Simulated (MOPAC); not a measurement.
Input for MOPAC: PM3 on C4H6 (SMILES CC#CC).

```
PM3 1SCF PRECISE CHARGE=0 THREADS=1
C4H6

C      2.04699106 1     0.17974602 1     0.08321974 1
C      0.59784739 1     0.05238409 1     0.02434842 1
C     -0.59782961 1    -0.05259811 1    -0.02434608 1
C     -2.04699022 1    -0.17974044 1    -0.08321875 1
H      2.53716683 1    -0.68572796 1    -0.36830775 1
H      2.38613416 1     1.07056329 1    -0.45028577 1
H      2.39393240 1     0.25779760 1     1.11604228 1
H     -2.36640852 1    -0.60866047 1    -1.03568116 1
H     -2.41841009 1    -0.82672171 1     0.71469416 1
H     -2.53243340 1     0.79295769 1     0.02353490 1
```

It printed:

```
*******************************************************************************
 **                                                                           **
 **                              MOPAC v23.2.5                                **
 **                                                                           **
 *******************************************************************************
 ** MOPAC's Digital Object Identifier: https://doi.org/10.5281/zenodo.6511958 **
 **                                                                           **
 ** Please cite the open-source release paper for use of this MOPAC version:  **
 ** J. E. Moussa and J. J. P. Stewart (2026)                                  **
 ** MOPAC: An open-source semiempirical molecular orbital program             **
 ** J. Open Source Softw., 11(119), 8025, https://doi.org/10.21105/joss.08025 **
 *******************************************************************************

                              PM3 CALCULATION RESULTS

 *******************************************************************************
 *  PM3        - The PM3 Hamiltonian to be used
 *
 *
 *
 *                 CHARGE ON SYSTEM = 0
 *
 *
 *
 *  PRECISE    - TIGHTER CRITERIA TO BE USED
 *  1SCF       - DO 1 SCF AND THEN STOP
 *  THREADS=1  - MULTI-THREADING NOT USED
 *  T=         - A TIME OF 172800.0 SECONDS REQUESTED
 *  DUMP=N     - RESTART FILE WRITTEN EVERY 7200.0 SECONDS REQUESTED
 *******************************************************************************
PM3 1SCF PRECISE CHARGE=0 THREADS=1
 C4H6

   ATOM   CHEMICAL          X               Y               Z
  NUMBER   SYMBOL      (ANGSTROMS)     (ANGSTROMS)     (ANGSTROMS)

     1       C          2.04699106  *   0.17974602  *   0.08321974  *
     2       C          0.59784739  *   0.05238409  *   0.02434842  *
     3       C         -0.59782961  *  -0.05259811  *  -0.02434608  *
     4       C         -2.04699022  *  -0.17974044  *  -0.08321875  *
     5       H          2.53716683  *  -0.68572796  *  -0.36830775  *
     6       H          2.38613416  *   1.07056329  *  -0.45028577  *
     7       H          2.39393240  *   0.25779760  *   1.11604228  *
     8       H         -2.36640852  *  -0.60866047  *  -1.03568116  *
     9       H         -2.41841009  *  -0.82672171  *   0.71469416  *
    10       H         -2.53243340  *   0.79295769  *   0.02353490  *



          CARTESIAN COORDINATES

    NO.       ATOM           X           Y           Z

     1         C          2.0470      0.1797      0.0832
     2         C          0.5978      0.0524      0.0243
     3         C         -0.5978     -0.0526     -0.0243
     4         C         -2.0470     -0.1797     -0.0832
     5         H          2.5372     -0.6857     -0.3683
     6         H          2.3861      1.0706     -0.4503
     7         H          2.3939      0.2578      1.1160
     8         H         -2.3664     -0.6087     -1.0357
     9         H         -2.4184     -0.8267      0.7147
    10         H         -2.5324      0.7930      0.0235

  H: (PM3): J. J. P. STEWART, J. COMP. CHEM. 10, 209 (1989).
  C: (PM3): J. J. P. STEWART, J. COMP. CHEM. 10, 209 (1989).

           Empirical Formula: C4 H6  =    10 atoms



      MOLECULAR POINT GROUP   :   D3


      RHF CALCULATION, NO. OF DOUBLY OCCUPIED LEVELS = 11


 -------------------------------------------------------------------------------
 PM3 1SCF PRECISE CHARGE=0 THREADS=1
 C4H6



     1SCF WAS SPECIFIED, SO BFGS WAS NOT USED
     SCF FIELD WAS ACHIEVED


                              PM3 CALCULATION
                                                       MOPAC v23.2.5 Linux




          FINAL HEAT OF FORMATION =         30.60594 KCAL/MOL =     128.05524 KJ/MOL


          COSMO AREA              =        108.09 SQUARE ANGSTROMS
          COSMO VOLUME            =         88.01 CUBIC ANGSTROMS

          IONIZATION POTENTIAL    =         10.364826 EV
          HOMO LUMO ENERGIES (EV) =        -10.365  1.831
          NO. OF FILLED LEVELS    =         11
          MOLECULAR WEIGHT        =         54.0914         POINT GROUP:  D3

          MOLECULAR DIMENSIONS (Angstroms)

            Atom       Atom       Distance
            H     8    H     7     5.29542
            H    10    H     5     3.28134
            H     9    H     6     2.94707


          SCF CALCULATIONS        =          1





   ATOM   CHEMICAL          X               Y               Z
  NUMBER   SYMBOL      (ANGSTROMS)     (ANGSTROMS)     (ANGSTROMS)

     1       C          2.04699106  *   0.17974602  *   0.08321974  *
     2       C          0.59784739  *   0.05238409  *   0.02434842  *
     3       C         -0.59782961  *  -0.05259811  *  -0.02434608  *
     4       C         -2.04699022  *  -0.17974044  *  -0.08321875  *
     5       H          2.53716683  *  -0.68572796  *  -0.36830775  *
     6       H          2.38613416  *   1.07056329  *  -0.45028577  *
     7       H          2.39393240  *   0.25779760  *   1.11604228  *
     8       H         -2.36640852  *  -0.60866047  *  -1.03568116  *
     9       H         -2.41841009  *  -0.82672171  *   0.71469416  *
    10       H         -2.53243340  *   0.79295769  *   0.02353490  *

                             CARTESIAN COORDINATES

   1    C        2.046991060     0.179746020     0.083219740
   2    C        0.597847390     0.052384090     0.024348420
   3    C       -0.597829610    -0.052598110    -0.024346080
   4    C       -2.046990220    -0.179740440    -0.083218750
   5    H        2.537166830    -0.685727960    -0.368307750
   6    H        2.386134160     1.070563290    -0.450285770
   7    H        2.393932400     0.257797600     1.116042280
   8    H       -2.366408520    -0.608660470    -1.035681160
   9    H       -2.418410090    -0.826721710     0.714694160
  10    H       -2.532433400     0.792957690     0.023534900


           Empirical Formula: C4 H6  =    10 atoms



      MOLECULAR POINT GROUP   :   D3


                  EIGENVALUES
 -34.72186 -30.83524 -25.15956 -16.64825 -15.47775 -14.91896 -14.91895 -14.02111
 -14.02109 -10.36483 -10.36483   1.83128   1.83129   2.65791   3.82645   4.17809
   4.36406   4.36409   4.51001   4.62775   4.62777   6.81395


              NET ATOMIC CHARGES AND DIPOLE CONTRIBUTIONS

  ATOM NO.   TYPE          CHARGE      No. of ELECS.   s-Pop       p-Pop
    1          C           0.053705        3.9463     1.08878     2.85752
    2          C          -0.185174        4.1852     1.20577     2.97940
    3          C          -0.185173        4.1852     1.20577     2.97940
    4          C           0.053705        3.9463     1.08878     2.85752
    5          H           0.043824        0.9562     0.95618
    6          H           0.043823        0.9562     0.95618
    7          H           0.043822        0.9562     0.95618
    8          H           0.043822        0.9562     0.95618
    9          H           0.043824        0.9562     0.95618
   10          H           0.043824        0.9562     0.95618
 DIPOLE           X         Y         Z       TOTAL
 POINT-CHG.    -0.000     0.000    -0.000     0.000
 HYBRID         0.000    -0.000     0.000     0.000
 SUM           -0.000     0.000    -0.000     0.000


          ATOMIC ORBITAL ELECTRON POPULATIONS

     Atom    s        px        py        pz
    1  C   1.08878   0.85843   0.99911   0.99997
    2  C   1.20577   0.94751   1.01573   1.01615
    3  C   1.20577   0.94751   1.01574   1.01615
    4  C   1.08878   0.85843   0.99912   0.99997
    5  H   0.95618
    6  H   0.95618
    7  H   0.95618
    8  H   0.95618
    9  H   0.95618
   10  H   0.95618

 **********************
 *                    *
 * JOB ENDED NORMALLY *
 *                    *
 **********************




 == MOPAC DONE ==
```

The run finished.

Cost: roughly 0.020 core-seconds.
